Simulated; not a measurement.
A thermal frame of Mo, cell Mo48, held well above this temperature first [in the run: it was liquid; mean temperature 3608 K (target 3620 K); density 8.48 g/cm³, volume +4 % from the start cell's; mean pressure -0.4 GPa against a target of 0], from MD with PBE at 3620 K. DFT level: PBE (plane waves, PAW).

plane-wave cutoff: 420 eV
k-points: one point, (1/4, 1/4, 1/4)
Fermi-Dirac width: 0.312 eV
spin: not polarised; no spin-orbit coupling

A check of the k-sampling: on the last frame of the same run a denser mesh moved the PBE forces by 0.051 eV/Å rms, the static pressure by -0.02 GPa and the free energy by 0 meV/atom.

```
CELL_PARAMETERS angstrom
      9.66140     0.00000     0.00000
      0.00000     9.66140     0.00000
      0.00000     0.00000     9.66140
ATOMIC_POSITIONS crystal
  Mo 0.53624 0.17976 0.15128
  Mo 0.92968 0.74179 0.19978
  Mo 0.97914 0.85891 0.94862
  Mo 0.76077 0.22116 0.01721
  Mo 0.74492 0.46788 0.77207
  Mo 0.23002 0.36856 0.32109
  Mo 0.03448 0.97374 0.62400
  Mo 0.47607 0.88053 0.09038
  Mo 0.54584 0.50469 0.00325
  Mo 0.03810 0.54113 0.08726
  Mo 0.14733 0.75406 0.73159
  Mo 0.91738 0.09750 0.88990
  Mo 0.03988 0.15527 0.41423
  Mo 0.96614 0.05822 0.16421
  Mo 0.20334 0.85478 0.43822
  Mo 0.43193 0.80829 0.65642
  Mo 0.72852 0.96772 0.13110
  Mo 0.34391 0.99952 0.64447
  Mo 0.76041 0.49687 0.29471
  Mo 0.20372 0.10267 0.21061
  Mo 0.04828 0.28179 0.07469
  Mo 0.23358 0.36827 0.62953
  Mo 0.34096 0.64167 0.23873
  Mo 0.32535 0.18374 0.44059
  Mo 0.64965 0.73235 0.34057
  Mo 0.87301 0.93140 0.38639
  Mo 0.70809 0.01612 0.56209
  Mo 0.65395 0.81757 0.81528
  Mo 0.45505 0.00444 0.89926
  Mo 0.50872 0.99879 0.35668
  Mo 0.59892 0.33993 0.47214
  Mo 0.44636 0.46788 0.74420
  Mo 0.18630 0.95489 0.94342
  Mo 0.77499 0.59759 0.98484
  Mo 0.78709 0.23205 0.34897
  Mo 0.27699 0.60423 0.90405
  Mo 0.85972 0.22763 0.63116
  Mo 0.94956 0.43587 0.54024
  Mo 0.55012 0.28528 0.83897
  Mo 0.05828 0.51251 0.81646
  Mo 0.32012 0.32738 0.05623
  Mo 0.54404 0.43154 0.23779
  Mo 0.17941 0.83031 0.16344
  Mo 0.16558 0.20455 0.81563
  Mo 0.38108 0.57664 0.45684
  Mo 0.65816 0.56276 0.55192
  Mo 0.88067 0.66462 0.70281
  Mo 0.12732 0.61953 0.42831
```

Forces from the machine-learned potential CHGNet 0.3.0 on some atoms (eV/Å):

```json
[
 {"atom": "Mo2", "Fx Fy Fz": "-0.757 0.367 1.097"},
 {"atom": "Mo13", "Fx Fy Fz": "0.453 0.682 1.079"},
 {"atom": "Mo18", "Fx Fy Fz": "-3.119 6.641 0.242"},
 {"atom": "Mo21", "Fx Fy Fz": "0.092 1.086 -0.352"},
 {"atom": "Mo40", "Fx Fy Fz": "-1.173 -2.053 0.404"},
 {"atom": "Mo41", "Fx Fy Fz": "-0.298 0.791 -1.085"}
]
```

Task: Give the DFT forces on the same atoms (eV/Å), the static pressure (no kinetic part).

Result: 
```tsv
atom	Fx Fy Fz
Mo2	-0.870 -0.038 1.053
Mo13	0.483 0.962 1.926
Mo18	-2.650 5.005 0.029
Mo21	-0.302 1.808 -0.527
Mo40	-0.895 -2.376 0.614
Mo41	-0.186 0.636 -1.156
```
- static pressure (no kinetic part) = -1.88 GPa
